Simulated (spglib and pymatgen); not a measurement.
```
CELL_PARAMETERS angstrom
      4.27473     2.46802     4.10922
     -4.27473     2.46802     4.10922
      0.00000    -4.93603     4.10922
ATOMIC_POSITIONS crystal
  Y  0.66035 0.66035 0.66035
  Y  0.33965 0.33965 0.33965
  Fe 0.00000 0.50000 0.00000
  Fe 0.00000 0.00000 0.50000
  Fe 0.50000 0.00000 0.00000
  Fe 0.29334 0.00000 0.70666
  Fe 0.70666 0.00000 0.29334
  Fe 0.70666 0.29334 0.00000
  Fe 0.29333 0.70666 0.00000
  Fe 0.00000 0.70666 0.29334
  Fe 0.00000 0.29334 0.70666
  Fe 0.34452 0.84585 0.34452
  Fe 0.65548 0.15415 0.65548
  Fe 0.34452 0.34452 0.84585
  Fe 0.65548 0.65548 0.15415
  Fe 0.84585 0.34452 0.34452
  Fe 0.15415 0.65548 0.65548
  Fe 0.90348 0.90348 0.90348
  Fe 0.09652 0.09652 0.09652
```

**Question.** Compute the reciprocal basis b1, b2, b3 (a_i·b_j = 2π δ_ij).

**Answer.** rows in 1/Å:
```
 0.7349   0.4243   0.5097
-0.7349   0.4243   0.5097
 0.0000  -0.8486   0.5097
```

Zone volume 0.9536 Å⁻³.

**Question.** How many irreducible k-points remain of a Γ-centred 4×4×4 mesh, with time reversal?

**Answer.** 13 of 64.

Structure: Materials Project mp-1105569, relaxed with DFT. (spglib and pymatgen; tolerance 0.01 Å.)
